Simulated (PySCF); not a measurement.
disilanyl anion (H₅Si₂), SMILES [SiH2-][SiH3], charge -1. Atoms are numbered in the order given.

```xyz
7

Si    -1.0924     0.0071     0.0000
Si     1.2724    -0.1345     0.0000
H     -1.7433    -0.6926     1.1796
H     -1.7433    -0.6926    -1.1796
H     -1.8131     1.3473     0.0000
H      1.3898     0.9107     1.1321
H      1.3898     0.9107    -1.1321
```
Charge -1, spin multiplicity 1.

Geometry: PBE0-D3(BJ)/def2-SVPD.

These are PySCF with PBE0/def2-TZVPD values and carry that method's errors.

Gas-phase values at a fixed geometry.

```
Property                                                            Value
------------------------------------------------  -----------------------
total energy                                           -581.75764 hartree
point group                                                            Cs
highest occupied level                                           -0.61 eV
lowest empty level                                                3.90 eV
orbital gap                                                       4.52 eV
dipole moment about the centre of nuclear charge                0.451 e·Å
mean static polarisability                         100.0 bohr³ (14.82 Å³)
polarisability, principal values                  81.7, 87.7, 130.6 bohr³
```
